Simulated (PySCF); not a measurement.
Gas-phase reaction: AlOH + 4 H → AlH₃ + H₂O

Energies from PySCF (xtb for GFN2), thermal terms from the rigid-rotor harmonic-oscillator model, ideal gas at 1 bar. S°(298 K) at PBE0/def2-TZVP differs from the NASA 1993 table for AlOH (+24 J/mol/K); whether the harmonic model or the table's entry is off was not settled. † marks an energy on the PBE0/def2-TZVP geometry and frequencies; other levels use their own. MP2 freezes the core. Open shells (unrestricted): H (multiplicity 2); the rest are closed-shell singlets. GFN2 has no spin-polarisation term. AlH₃: computed as isolated molecules; such fragments, hydroxides, amides, oligomers or adducts are transient or little studied in the gas. MP2 isn't extrapolated to the basis-set limit; its ΔH°(298 K) is -721.4 kJ in def2-SVP and -757.3 kJ in def2-TZVPP. The harmonic model lacks anharmonicity and excited electronic states, which grow with temperature; levels with a mode under 35 cm⁻¹ are left out. Soft modes under 120 cm⁻¹ make the harmonic entropy rough for AlOH.

```
level               ΔE electronic, kJ  ΔH°(298 K), kJ  ΔS°(298 K), J/K  ΔG°(800 K), kJ
------------------  -----------------  --------------  ---------------  --------------
GFN2-xTB                        -1108           -1058             -282            -820
HF/def2-TZVP†                    -668            -611             -304            -354
MP2/def2-SVP†                    -779            -721             -304            -465
PBE0/def2-QZVP†                  -835            -778             -304            -521
ωB97X-V/def2-TZVP†               -860            -803             -304            -546
```
ΔH° is lowest at GFN2-xTB and highest at HF/def2-TZVP†. No reference value is set beside these.
